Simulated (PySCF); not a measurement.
Gas-phase reaction: Ga2H6 + 3 F2 ⇌ 2 GaF3 + 3 H2

Computed with PySCF and rigid-rotor harmonic-oscillator thermochemistry at 1 bar. † marks an energy on the PBE0/def2-TZVP geometry and frequencies; other levels use their own. CCSD(T) freezes the core. 6-31G* has spherical d functions here. All species are closed-shell singlets. B3LYP is the form with VWN-RPA correlation. Ga: all electrons, no relativistic terms. Ga2H6: computed as isolated molecules; such fragments, hydroxides, amides, oligomers or adducts are transient or little studied in the gas. CCSD(T) isn't extrapolated to the basis-set limit; its ΔH°(298 K) is -1920.7 kJ in def2-SVP and -1935.4 kJ in def2-TZVPP. The harmonic model lacks anharmonicity and excited electronic states, which grow with temperature; levels with a mode under 35 cm⁻¹ are left out.

ΔH° and ΔS° at 298 K: B3LYP/6-31G* -1860 kJ, 70 J/K; B3LYP/def2-TZVP† -1912 kJ, 74 J/K; CCSD(T)/def2-SVP† -1921 kJ, 74 J/K; HF/6-31G* -2038 kJ, 68 J/K; M06-2X/def2-TZVP† -2041 kJ, 74 J/K.

With the heat capacities included, give log10 K (1 bar) at 600, 800, 1200, 2000, 2500 K from B3LYP/6-31G*, B3LYP/def2-TZVP†, CCSD(T)/def2-SVP†, HF/6-31G*, M06-2X/def2-TZVP†.


```
T (K)  B3LYP/6-31G*  B3LYP/def2-TZVP†  CCSD(T)/def2-SVP†  HF/6-31G*  M06-2X/def2-TZVP†
-----  ------------  ----------------  -----------------  ---------  -----------------
600           165.9             170.7              171.4      181.4              181.9
800           125.6             129.3              129.8      137.3              137.7
1200           85.3              87.8               88.2       93.1               93.5
2000           52.9              54.6               54.8       57.6               57.9
2500           43.1              44.5               44.7       46.9               47.2
```
